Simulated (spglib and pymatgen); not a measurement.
Li2MnSnS4 structure problem

```
CELL_PARAMETERS angstrom
      6.44093     0.00000     0.00000
      0.00000     6.82269     0.00000
     -6.41213     0.00000     7.97526
ATOMIC_POSITIONS crystal
  Li 0.83725 0.66248 0.22837
  Li 0.83725 0.33752 0.72837
  Li 0.08341 0.16754 0.47765
  Li 0.08341 0.83246 0.97765
  Mn 0.58200 0.82827 0.47500
  Mn 0.58200 0.17173 0.97500
  Sn 0.33385 0.32979 0.22761
  Sn 0.33385 0.67021 0.72761
  S  0.45670 0.66175 0.22730
  S  0.45670 0.33825 0.72730
  S  0.70192 0.16310 0.47431
  S  0.70192 0.83690 0.97431
  S  0.21277 0.16808 0.97982
  S  0.21277 0.83192 0.47982
  S  0.95717 0.32455 0.22504
  S  0.95717 0.67545 0.72504
```

Question: Write the same structure as an XYZ file.

Answer: 
```xyz
16
Lattice="6.4409 0.0000 0.0000 0.0000 6.8227 0.0000 -6.4121 0.0000 7.9753" Properties=species:S:1:pos:R:3 pbc="T T T"
Li     3.9283     4.5199     1.8213
Li     0.7223     2.3028     5.8089
Li    -2.5255     1.1431     3.8094
Li    -5.7316     5.6796     7.7970
Mn     0.7029     5.6510     3.7882
Mn    -2.5032     1.1717     7.7759
Sn     0.6908     2.2501     1.8152
Sn    -2.5152     4.5726     5.8029
S      1.4841     4.5149     1.8128
S     -1.7220     2.3078     5.8004
S      1.4797     1.1128     3.7827
S     -1.7264     5.7099     7.7704
S     -4.9123     1.1468     7.8143
S     -1.7062     5.6759     3.8267
S      4.7221     2.2143     1.7948
S      1.5160     4.6084     5.7824
```

Structure: Materials Project mp-1105291, relaxed with DFT. (spglib and pymatgen; tolerance 0.01 Å.)
